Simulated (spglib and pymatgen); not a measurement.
**TmAlB4: one structure**

```
CELL_PARAMETERS angstrom
      5.92192     0.00000     0.00000
      0.00000    11.48102     0.00000
      0.00000     0.00000     3.52111
ATOMIC_POSITIONS crystal
  Tm 0.62966 0.34989 0.00000
  Tm 0.37034 0.65011 0.00000
  Tm 0.12966 0.15011 0.00000
  Tm 0.87034 0.84989 0.00000
  Al 0.63810 0.09020 0.00000
  Al 0.36190 0.90980 0.00000
  Al 0.13810 0.40980 0.00000
  Al 0.86190 0.59020 0.00000
  B  0.79038 0.18760 0.50000
  B  0.20962 0.81240 0.50000
  B  0.29038 0.31240 0.50000
  B  0.70962 0.68760 0.50000
  B  0.86688 0.03076 0.50000
  B  0.13312 0.96924 0.50000
  B  0.36688 0.46924 0.50000
  B  0.63312 0.53076 0.50000
  B  0.88564 0.45301 0.50000
  B  0.11436 0.54699 0.50000
  B  0.38564 0.04699 0.50000
  B  0.61436 0.95301 0.50000
  B  0.97374 0.30711 0.50000
  B  0.02626 0.69289 0.50000
  B  0.47374 0.19289 0.50000
  B  0.52626 0.80711 0.50000
```

**Question.** Convert this structure to an XYZ file.

**Answer.** 
```xyz
24
Lattice="5.9219 0.0000 0.0000 0.0000 11.4810 0.0000 0.0000 0.0000 3.5211" Properties=species:S:1:pos:R:3 pbc="T T T"
Tm     3.7288     4.0171     0.0000
Tm     2.1931     7.4639     0.0000
Tm     0.7678     1.7234     0.0000
Tm     5.1541     9.7576     0.0000
Al     3.7788     1.0356     0.0000
Al     2.1431    10.4454     0.0000
Al     0.8178     4.7049     0.0000
Al     5.1041     6.7761     0.0000
B      4.6806     2.1538     1.7606
B      1.2414     9.3272     1.7606
B      1.7196     3.5867     1.7606
B      4.2023     7.8943     1.7606
B      5.1336     0.3532     1.7606
B      0.7883    11.1279     1.7606
B      2.1726     5.3874     1.7606
B      3.7493     6.0937     1.7606
B      5.2447     5.2010     1.7606
B      0.6772     6.2800     1.7606
B      2.2837     0.5395     1.7606
B      3.6382    10.9415     1.7606
B      5.7664     3.5259     1.7606
B      0.1555     7.9551     1.7606
B      2.8055     2.2146     1.7606
B      3.1165     9.2664     1.7606
```

Coordinates from mp-1191390 of the Materials Project (computed, not measured). By spglib and pymatgen, symprec 0.01 Å.
